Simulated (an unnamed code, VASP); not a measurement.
# Cross-check of InTe2 between VASP and the unnamed code, part 2 of 2

Wanted: the spread between two codes on one cell, functional and k mesh. The cell is invented: other elements were put on sites of a known structure type. It may not be a known or stable phase. The cell comes out of the VASP series on this material, whose earlier steps may have relaxed, scaled or displaced it; both programs get it as it stands.

VASP 6.6.1 and the unnamed code.

So far. Step 2 (VASP: single point, RPBE): The run ends at a pressure of -0.01 GPa, with forces up to 0.0095 eV/Å. Step 3 (unnamed code: single point, RPBE): The run ends at a pressure of 0.04 GPa, with forces up to 0.0033 eV/Å.

### Step 5. VASP: electric field gradients, RPBE

Level of this step: RPBE; plane waves and PAW (In_d, Te); invented cell (VASP).

Field gradients test the density near the nuclei, where the PAW reconstruction matters most.

File INCAR:

```
SYSTEM = InTe2
PREC = Accurate
ENCUT = 400
EDIFF = 1E-07
NELM = 100
ISMEAR = -1
SIGMA = 0.05
LREAL = .FALSE.
ALGO = Normal
GGA = RP
NBANDS = 18
LORBIT = 11
LWAVE = .FALSE.
LCHARG = .FALSE.
LEFG = .TRUE.
LASPH = .TRUE.
```

File POSCAR:

```
InTe2
1.0
    4.4458341929      0.0000000007      0.0000000000
   -2.2229170904      3.8502053572      0.0000000000
    0.0000000000      0.0000000000      5.6520834127
In Te
1 2
Direct
    0.0000000000      0.0000000000      0.0000000000
    0.6666666700      0.3333333300      0.7058662937
    0.3333333300      0.6666666700      0.2941337063
```

File KPOINTS:

```
Automatic mesh
0
Gamma
7 7 5
0 0 0
```

PAW data sets: In_d and Te (PBE family, release 64).

On the command line:

```console
$ mpirun -np 1 vasp_std
```

Numbers of over 12 decimals in the logs are rounded to 6 here.

What it wrote:

```text
[banner, memory and clock lines left out]
running    1 mpi-ranks, on    1 nodes
[...]
[... a notice as in an earlier step ...]

 LDA part: xc-table for (Slater+PW92), standard interpolation
 POSCAR, INCAR and KPOINTS ok, starting setup
[...]
entering main loop
       N       E                     dE             d eps       ncg     rms          rms(c)
[... 1 cycle as in an earlier step ...]
DAV:   2     0.483735298877E+01   -0.15061E+03   -0.14675E+03  1264   0.273E+02
DAV:   3    -0.782521484941E+01   -0.12663E+02   -0.12439E+02  1496   0.849E+01
DAV:   4    -0.823062829104E+01   -0.40541E+00   -0.40223E+00  1582   0.161E+01
DAV:   5    -0.823874659605E+01   -0.81183E-02   -0.81164E-02  1528   0.208E+00    0.674E+00
[...]
DAV:  13    -0.820882089895E+01   -0.25626E-05   -0.60689E-06  1194   0.122E-02    0.652E-03
DAV:  14    -0.820882114310E+01   -0.24414E-06   -0.98735E-08  1294   0.223E-03    0.186E-03
DAV:  15    -0.820882112603E+01    0.17063E-07   -0.29543E-08   848   0.105E-03
ion   1
[...]
0.0000000     0.0000040     0.0000000   -82.5595012    -0.0000000    -0.0000033
     0.0000585     0.0000040     0.0000000   -82.5406916    -0.0000000    -0.0000033
     0.0000806     0.0000040     0.0000000   -82.5307723    -0.0000000    -0.0000033
     0.0001110     0.0000040     0.0000000   -82.5150435    -0.0000000    -0.0000033
     0.0001528     0.0000040     0.0000000   -82.4902088    -0.0000000    -0.0000033

ion   3
     0.0000000     0.0000000     0.0000000    -0.5928946    -0.0000000    -0.0000000
     0.0000585     0.0000000     0.0000000    -0.5928946    -0.0000000    -0.0000000
     0.0000806     0.0000000     0.0000000    -0.5928946    -0.0000000    -0.0000000
     0.0001110     0.0000000     0.0000000    -0.5928946    -0.0000000    -0.0000000
     0.0001528     0.0000000     0.0000000    -0.5928946    -0.0000000    -0.0000000

     0.0000000     0.0000040     0.0000000   -82.5595012    -0.0000000    -0.0000033
     0.0000585     0.0000040     0.0000000   -82.5406916    -0.0000000    -0.0000033
     0.0000806     0.0000040     0.0000000   -82.5307723    -0.0000000    -0.0000033
     0.0001110     0.0000040     0.0000000   -82.5150435    -0.0000000    -0.0000033
     0.0001528     0.0000040     0.0000000   -82.4902088    -0.0000000    -0.0000033

   1 F= -.82088211E+01 E0= -.82005695E+01  d E =-.165033E-01
```

From OUTCAR (step 5):

```text
  Total       -0.0090319     -0.0090319     -0.0029267     -0.0000000      0.0000000      0.0000000
  in kB       -0.1495691     -0.1495691     -0.0484666     -0.0000000      0.0000000      0.0000000
  external PRESSURE =      -0.1158683 kB  Pullay stress =       0.0000000 kB

 POSITION                                       TOTAL-FORCE (eV/Angst)
 -----------------------------------------------------------------------------------
      0.00000      0.00000      0.00000         0.000000      0.000000      0.000000
      2.22292      1.28340      3.98962        -0.000000      0.000000     -0.007905
     -0.00000      2.56680      1.66247         0.000000      0.000000      0.007905
 -----------------------------------------------------------------------------------
    total drift:                               -0.000000     -0.000000     -0.000000

  FREE ENERGIE OF THE ION-ELECTRON SYSTEM (eV)
  ---------------------------------------------------
  free  energy   TOTEN  =        -8.2088211260 eV

  energy  without entropy=       -8.1923178136  energy(sigma->0) =       -8.20056947

[... 2 parts as in an earlier step ...]

[... 1 further part left out ...]
[key lines of the parts left out:]
E-fermi :   5.8073
```

The run ends at a pressure of -0.01 GPa, with forces up to 0.0079 eV/Å.

### Step 6. The unnamed code: electric field gradients, RPBE

The same cell, functional, mesh and smearing now go to the unnamed code, which takes its cutoff from its data sets.

The cell comes out of the VASP series on this material, whose earlier steps may have relaxed, scaled or displaced it; both programs get it as it stands.

File input.yaml:

```yaml
crystal:
  lattice:
    - [4.4458341929, 7.0e-10, 0.0]
    - [-2.2229170904, 3.8502053572, 0.0]
    - [0.0, 0.0, 5.6520834127]
  atoms:
    - { symbol: In, position: [0.0, 0.0, 0.0] }
    - { symbol: Te, position: [0.66666667, 0.33333333, 0.7058662937] }
    - { symbol: Te, position: [0.33333333, 0.66666667, 0.2941337063] }
hamiltonian:
  xc: rpbe
  pseudopotentials: { kind: paw }
kpoints:
  mp_grid: { grid: [7, 7, 5] }
scf:
  occupations: { method: fermi_dirac, width: 0.05 }
  n_extra_bands: 4
output:
  forces: true
  stress: true
  eigenvalues: true
  efg: {}
```

On the command line:

```console
$ dft run input.yaml --threads 2 --pin off --max-ram 4608MiB --backend cpu --events-out ev --progress --plain --runs-dir out
```

What it wrote:

```text
[...]
In, Te: output.efg is read without spin–orbit coupling, which moves field gradients at and beside such atoms by some per cent and up to a factor of two; PAW files take it under magnetization.noncollinear and magnetization.spin_orbit
[...]
Crystal: 3 atoms, lattice volume = 96.749 Å³
[...]
--- Band table (eV; the first three rows and the last of 32) ---
  k-point 0: bands = [... 19 lower, 7.1853, 7.8279, 7.8279, 8.9436, 8.9976, 11.4091, 12.7748, 12.7748]
  k-point 1: bands = [... 19 lower, 7.1585, 7.9394, 7.9473, 7.9473, 9.7746, 11.3981, 12.3240, 12.3240]
  k-point 2: bands = [... 19 lower, 7.1293, 7.1293, 8.1438, 8.1438, 10.4675, 11.2357, 11.7499, 11.7499]
  k-point 31: bands = [... 19 lower, 4.7054, 5.2543, 8.5765, 9.0821, 10.8579, 12.9206, 13.0517, 13.9624]
[key lines of the parts left out:]
SCF converged after 6 iterations
Free energy (F): -19584.331944 eV
Fermi energy:    8.521170 eV
P = ⅓ Tr σ = 0.0434 GPa (0.434 kbar)
```

Wall time 5.8 s (2 threads of Arm Neoverse N1, shared host); peak memory 0.44 GiB.

The run ends at a pressure of 0.04 GPa, with forces up to 0.0033 eV/Å.

### Step 7. Side by side

What differs besides the data sets and the points named for the pairs above, as far as they apply: the unnamed code adds the response of the frozen cores to the gradients, VASP leaves it out. Total energies have different zeros and are not compared.

The two programs side by side:

```
         quantity  unnamed  VASP  difference
   pressure (GPa)    0.04  -0.01       +0.06
Vzz at In1 (V/Å²)    19.4   19.1        +0.3
Vzz at Te2 (V/Å²)   107.0  103.9        +3.1
Vzz at Te3 (V/Å²)   107.0  103.9        +3.1
```

At this near-relaxed geometry the largest component of a force difference is 5 meV/Å. The unnamed code's pressure holds a Pulay correction of 0.03 GPa; VASP's holds none.

### Step 8. Results

```
difference in pressure (single point, RPBE)               : 0.051 GPa
difference in Vzz at Te2 (electric field gradients, RPBE) : 3.1 V/Å²
```

What this shows: The difference in pressure is 0.051 GPa (single point, RPBE), within the 1 GPa picked in this series as the mark of a large difference. How closely two codes agree says nothing of how well the functional describes the real material.

[Lines on the potential files, build, host, timing and source positions are cut from VASP's logs without a mark.]

[Logs are printed without paths, hosts, clocks, repeated set-up lines and the standing remarks that a program may print on its own settings, such as how far it seeks lower states.]

[Hosts, paths, dates, database ids (printed as entryN), source tags and the programs' standing remarks are cut or masked in the printed files.]
